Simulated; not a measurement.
Spin states of [C3H9SiTe]+, started from a rough xTB geometry. Each multiplicity (1, 3) was relaxed separately from this start (or a copy with other small noise):

```xyz
14

C     -0.2880     1.8135    -0.4175
Si     0.0394     0.0308     0.1987
C      1.5812    -0.8355    -0.6424
C     -1.4694    -1.0782     0.5082
Te     0.9939     0.5268     2.7272
H     -0.6854     1.8100    -1.4310
H     -1.0695     2.2864     0.1925
H      0.5589     2.4100    -0.4462
H      2.5069    -0.3022    -0.4443
H      1.6945    -1.8633    -0.2518
H      1.4086    -0.8902    -1.7436
H     -1.8668    -1.4223    -0.4055
H     -1.1780    -1.9714     1.1084
H     -2.2263    -0.5146     1.0473
```

Charge 1. Energies are electronic, without zero-point terms. Only these multiplicities were tried. The multiplicity alone is fixed; the spatial state is the one that the search reached.

Results with r2SCAN/def2-TZVP with def2 ECPs (unrestricted):

| state | ΔE (kcal/mol) | <S²> | point group | bonding | Hessian |
|---|---|---|---|---|---|
| broken-symmetry M_S = 0 state | 7.5 | 1.01 | C3v | same bonds | minimum |
| triplet | 0.0 | 2.01 | C3v | same bonds | minimum |

- broken-symmetry M_S = 0 state: Distances (Å): C1–Si2 1.859, C1–H6 1.097, C1–H7 1.091, C1–H8 1.091, Si2–C3 1.859, Si2–C4 1.859, Si2–Te5 2.624, C3–H9 1.091 (the first ones only); angles (°): Si2–C1–H6 106.4, Si2–C1–H7 112.9, Si2–C1–H8 112.9, H6–C1–H7 107.6, H6–C1–H8 107.6, H7–C1–H8 109.2, C1–Si2–C3 114.5, C1–Si2–C4 114.5 (the first ones only).
- triplet: Bonds (Å): C1–Si2 1.856, C1–H6 1.097, C1–H7 1.091, C1–H8 1.091, Si2–C3 1.856, Si2–C4 1.856, Si2–Te5 2.646, C3–H9 1.091 (the first ones only); angles (°): Si2–C1–H6 106.8, Si2–C1–H7 112.9, Si2–C1–H8 112.9, H6–C1–H7 107.4, H6–C1–H8 107.4, H7–C1–H8 109.2, C1–Si2–C3 114.8, C1–Si2–C4 114.8 (the first ones only).

Spin–orbit coupling is left out, which matters for heavy atoms.
broken-symmetry M_S = 0 state: With <S²> = 1.01, this M_S = 0 solution mixes singlet and triplet and is not a pure singlet.
